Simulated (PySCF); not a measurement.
Gas-phase reaction: 2 GeI4 + 2 GeH3 → 4 GeI2 + 3 H2

Method: PySCF energies plus ideal-gas RRHO corrections (1 bar). † marks an energy on the PBE0/def2-TZVP geometry and frequencies. CCSD(T) freezes the core. Open shells (unrestricted): GeH3 (multiplicity 2); the rest are closed-shell singlets. I: scalar-relativistic def2 core potential, no spin-orbit coupling. Ge: all electrons, no relativistic terms. GeH3: computed as isolated molecules; such fragments, hydroxides, amides, oligomers or adducts are transient or little studied in the gas. CCSD(T) isn't extrapolated to the basis-set limit.

```
level               ΔH°(298 K), kJ
------------------  --------------
BLYP/def2-TZVP†               -268
CCSD(T)/def2-SVP†              -25
HF/def2-TZVP†                  [?]
M06-2X/def2-TZVP†              [?]
PBE/def2-TZVP†                 [?]
PBE0/def2-QZVP†                -66
PBE0/def2-SVP†                 -46
r2SCAN/def2-TZVP†              [?]
ωB97M-V/def2-TZVP†             -61
```

**Question.** Complete the blanks.

**Answer.** 
- HF/def2-TZVP†, ΔH°(298 K), kJ: 15
- M06-2X/def2-TZVP†, ΔH°(298 K), kJ: -58
- PBE/def2-TZVP†, ΔH°(298 K), kJ: -152
- r2SCAN/def2-TZVP†, ΔH°(298 K), kJ: -57
